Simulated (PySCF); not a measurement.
C₄H₆N₂. Atoms are numbered in the order given.

```xyz
12

C      1.9052    -1.0732    -0.3568
N      1.1325     0.0944    -0.0350
C     -0.1352    -0.0048     0.0062
C     -0.9510    -1.2428    -0.2511
C     -0.8731     1.2005     0.3346
N     -1.5026     2.1381     0.5927
H      1.7340    -1.8924     0.3655
H      2.9755    -0.8279    -0.3484
H      1.6514    -1.4710    -1.3565
H     -2.0258    -1.0541    -0.1441
H     -0.7584    -1.6188    -1.2688
H     -0.6610    -2.0410     0.4510
```

The structure is a stationary point at PBE0-D3(BJ)/def2-SVP. A frequency run showed that this geometry is not a minimum. The structure was generated by enumeration; whether it is a known compound was not checked.

The numbers are results of PBE0-D3(BJ)/def2-SVP (PySCF), not measurements.

Harmonic, unscaled wavenumbers; measured fundamentals usually lie a few per cent lower.

Give all harmonic wavenumbers and intensities. (An estimate is asked for; the answer gives what the named calculation found.)


```tsv
mode	ν (cm⁻¹)	IR (km/mol)	moving atoms (share of kinetic energy)
1	37i	0.3	H 96 %
2	88	0.2	H 95 %
3	178	3.0	N 52 %, C 38 %, H 10 %
4	191	0.1	N 41 %, C 39 %, H 20 %
5	289	1.2	C 61 %, H 34 %
6	427	8.3	C 45 %, N 39 %, H 16 %
7	502	5.0	N 44 %, C 38 %, H 19 %
8	603	0.2	C 69 %, H 24 %
9	608	0.6	C 83 %, N 12 %
10	774	4.9	C 47 %, N 29 %, H 24 %
11	986	1.4	H 55 %, C 33 %, N 12 %
12	1012	2.7	H 60 %, C 40 %
13	1079	1.0	H 68 %, C 25 %
14	1094	3.4	H 34 %, C 33 %, N 33 %
15	1160	14.9	H 48 %, C 40 %, N 11 %
16	1262	35.8	C 70 %, H 20 %, N 9 %
17	1373	20.3	H 77 %, C 23 %
18	1398	18.8	H 88 %, C 11 %
19	1448	15.3	H 89 %, C 10 %
20	1449	6.9	H 96 %
21	1459	2.7	H 91 %, C 9 %
22	1476	19.0	H 97 %
23	1763	50.6	C 55 %, N 43 %
24	2396	1.4	C 62 %, N 38 %
25	3014	22.3	H 97 %
26	3058	0.5	H 97 %
27	3091	14.6	H 91 %, C 9 %
28	3143	0.9	H 91 %, C 9 %
29	3162	17.4	H 91 %, C 9 %
30	3194	1.5	H 90 %, C 10 %
```
